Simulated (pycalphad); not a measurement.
An equivalent pycalphad script:

```python
from pycalphad import Database, equilibrium, calculate, variables as v
import numpy as np
db = Database('COST507.tdb')
comps = ['MG', 'CU', 'AL', 'VA']
phases = ['ALCU_DELTA', 'ALCU_EPSILON', 'ALCU_ETA', 'ALCU_PRIME', 'ALCU_THETA', 'ALCU_ZETA', 'ALMG_BETA', 'ALMG_EPS', 'ALMG_GAMMA', 'BCC_A2', 'CUMG2', 'FCC_A1', 'GAMMA_D83', 'GAMMA_H', 'HCP_A3', 'LAVES_C15', 'LAVES_C36', 'LIQUID', 'QPHASE', 'SPHASE', 'TAU', 'VPHASE']
eq = equilibrium(db, comps, phases, {v.X('CU'): 0.025, v.X('AL'): 0.0973, v.T: np.arange(1050, 349, -20), v.P: 101325, v.N: 1}, output=['HM', 'SM'])
```

CALPHAD calculation (pycalphad, COST 507 light-alloy database (1999)), 1 atm. The data set is of 1999 and partly superseded. Amounts are mole fractions of atoms. Kinetics are ignored, which matters at the lower temperatures.

Results at three of the temperatures:

```
T = 890.00 K, P = 101325 Pa, N = 1 mol of atoms
G = -42589 J/mol, H = 23569 J/mol, S = 74.34 J/(mol K)  (SER reference)
chemical potentials (J/mol): Mg -39810, Cu -90080, Al -55459
phase             fraction      x(Mg)      x(Cu)      x(Al)
LIQUID              1.0000     0.8777     0.0250     0.0973
```

```
T = 530.00 K, P = 101325 Pa, N = 1 mol of atoms
G = -21137 J/mol, H = 4438 J/mol, S = 48.26 J/(mol K)  (SER reference)
chemical potentials (J/mol): Mg -19337, Cu -72741, Al -24116
phase             fraction      x(Mg)      x(Cu)      x(Al)
HCP_A3              0.8509     0.9644   3.84e-08     0.0356
QPHASE              0.1105     0.3750     0.1875     0.4375
TAU                 0.0386     0.4056     0.1108     0.4835
```

```
T = 390.00 K, P = 101325 Pa, N = 1 mol of atoms
G = -15005 J/mol, H = 237 J/mol, S = 39.08 J/(mol K)  (SER reference)
chemical potentials (J/mol): Mg -13089, Cu -66924, Al -18948
phase             fraction      x(Mg)      x(Cu)      x(Al)
HCP_A3              0.8066     0.9931    7.2e-11     0.0069
TAU                 0.1924     0.3966     0.1289     0.4745
QPHASE              0.0011     0.3750     0.1875     0.4375
```

Changes of the phase set, refined by bisection:

```
T (K)              phases above              phases below
-----  ------------------------  ------------------------
852.3                    liquid              hcp + liquid
767.1              hcp + liquid  hcp + LAVES_C36 + liquid
730.8  hcp + LAVES_C36 + liquid           hcp + LAVES_C36
728.0           hcp + LAVES_C36  hcp + LAVES_C36 + QPHASE
671.5  hcp + LAVES_C36 + QPHASE              hcp + QPHASE
557.4              hcp + QPHASE        hcp + QPHASE + TAU
388.6        hcp + QPHASE + TAU                 hcp + TAU
```

Database names, with the compositions (at.%) that they take in these runs: LAVES_C36: Al 36 Mg 33 Cu 30; QPHASE: Al 44 Mg 38 Cu 19; TAU: Al 47 Mg 40 Cu 11-13. HCP_A3 is hcp.
